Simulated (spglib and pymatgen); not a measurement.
```cif
data_Cu6Si2
_chemical_formula_sum 'Si2 Cu6'
_space_group_name_H-M_alt 'P63/mmc'
_space_group_IT_number 194
_space_group_name_Hall '-P 6c 2c'
_cell_length_a 5.13507
_cell_length_b 5.13507
_cell_length_c 4.07458
_cell_angle_alpha 90.000
_cell_angle_beta 90.000
_cell_angle_gamma 120.000
loop_
_atom_site_label
_atom_site_type_symbol
_atom_site_symmetry_multiplicity
_atom_site_Wyckoff_symbol
_atom_site_fract_x
_atom_site_fract_y
_atom_site_fract_z
_atom_site_occupancy
Si1 Si 2 d 0.66667 0.33333 0.25000 1
Cu1 Cu 6 h 0.16796 0.33592 0.25000 1
```

### Question
Do the factor-group analysis of the Γ-point phonons.

### Answer
Point group 6/mmm, 8 atoms in the primitive cell, 24 modes. Γ = A1g + A2g + 2B1g + E1g + 3E2g + 2A2u + B1u + B2u + 3E1u + E2u. Acoustic: A2u + E1u. IR active: A2u + 2E1u. Raman active: A1g + E1g + 3E2g. Silent: A2g + 2B1g + B1u + B2u + E2u. (Labels as in phonopy's character tables, standard setting.)

Coordinates from mp-867317 of the Materials Project (computed, not measured). By spglib and pymatgen, symprec 0.01 Å.
